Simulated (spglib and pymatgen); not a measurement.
Simulated powder pattern, Cu Kα, λ = 1.54184 Å (kinematic, ideal powder, no thermal factors, no anomalous dispersion; the 14 strongest lines at most, above 1 %, up to 2θ = 90°):

```csv
2θ (°),I/Imax (%)
25.08,7.0
31.41,13
33.91,23
38.02,13
40.61,100
45.01,43
51.48,8.1
60.35,14
65.55,14
70.75,13
74.69,13
78.36,6.7
80.04,29
87.90,7.5
```

Question: Which structure gives this pattern?
(A) In2AsPt8, P4/mmm (No. 123), a = b = 4.0099 Å, c = 11.2085 Å, α = β = γ = 90.00°
(B) SmInPt4, F-43m (No. 216), a = b = c = 7.6319 Å, α = β = γ = 90.00°
(C) InAsPt5, P4/mmm (No. 123), a = b = 4.0278 Å, c = 7.1006 Å, α = β = γ = 90.00°
(D) Ba(InPt)2, I4/mmm (No. 139), a = b = 4.5740 Å, c = 11.6870 Å, α = β = γ = 90.00°

Answer: C, InAsPt5, P4/mmm (No. 123), a = b = 4.0278 Å, c = 7.1006 Å, α = β = γ = 90.00°

Other candidates: Ba(InPt)2, DFT-relaxed, Materials Project mp-1214750; SmInPt4, DFT-relaxed, Materials Project mp-1077380; In2AsPt8, DFT-relaxed, Materials Project mp-1102174.

Structure: Materials Project mp-1025212, relaxed with DFT. Worked out with spglib and pymatgen to 0.01 Å.
